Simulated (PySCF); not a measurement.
AlF, SMILES [F][Al] (connectivity only; charge and spin as stated), neutral, multiplicity 1.

Coordinates come from a PBE0-D3(BJ)/def2-TZVPD optimisation.

These are TDA-PBE/def2-TZVPD (PySCF 2.14.0) values and carry that method's errors.

Vertical excitations; the highest root listed may be one member of a degenerate set.  State labels are in the subgroup C2v.

Computed excitation energies, oscillator strengths and character:
```json
[
 {"state": "S1", "symmetry": "B2", "energy (eV)": "5.58", "λ (nm)": "222", "f": "0.502", "main pairs": "HOMO→LUMO+1 (degenerate set)"},
 {"state": "S2", "symmetry": "B1", "energy (eV)": "5.58", "λ (nm)": "222", "f": "0.502", "main pairs": "HOMO→LUMO (degenerate set)"},
 {"state": "S3", "symmetry": "A1", "energy (eV)": "6.54", "λ (nm)": "190", "f": "0.426", "main pairs": "HOMO→LUMO+2 92 %"},
 {"state": "S4", "symmetry": "A1", "energy (eV)": "6.91", "λ (nm)": "179", "f": "0.057", "main pairs": "HOMO→LUMO+3 99 %"},
 {"state": "S5", "symmetry": "A2", "energy (eV)": "7.38", "λ (nm)": "168", "f": "0.000", "main pairs": "HOMO−2→LUMO+1 50 %, HOMO−1→LUMO 50 %"},
 {"state": "S6", "symmetry": "A2", "energy (eV)": "7.44", "λ (nm)": "167", "f": "0.000", "main pairs": "HOMO−1→LUMO, HOMO−2→LUMO+1 (degenerate set)"},
 {"state": "S7", "symmetry": "A1", "energy (eV)": "7.44", "λ (nm)": "167", "f": "0.000", "main pairs": "HOMO−1→LUMO+1, HOMO−2→LUMO (degenerate set)"},
 {"state": "S8", "symmetry": "A2", "energy (eV)": "7.62", "λ (nm)": "163", "f": "0.000", "main pairs": "HOMO→LUMO+5 (degenerate set)"},
 {"state": "S9", "symmetry": "A1", "energy (eV)": "7.62", "λ (nm)": "163", "f": "0.000", "main pairs": "HOMO→LUMO+4 (degenerate set)"},
 {"state": "S10", "symmetry": "B2", "energy (eV)": "8.00", "λ (nm)": "155", "f": "0.007", "main pairs": "HOMO→LUMO+7 100 %"},
 {"state": "T1", "symmetry": "B2", "energy (eV)": "3.13", "λ (nm)": "396", "f": "0", "main pairs": "HOMO→LUMO+1 (degenerate set)"},
 {"state": "T2", "symmetry": "B1", "energy (eV)": "3.13", "λ (nm)": "396", "f": "0", "main pairs": "HOMO→LUMO (degenerate set)"},
 {"state": "T3", "symmetry": "A1", "energy (eV)": "5.12", "λ (nm)": "242", "f": "0", "main pairs": "HOMO→LUMO+2 97 %"},
 {"state": "T4", "symmetry": "A1", "energy (eV)": "6.41", "λ (nm)": "193", "f": "0", "main pairs": "HOMO→LUMO+3 100 %"}
]
```
Triplets are in the Tamm–Dancoff approximation.
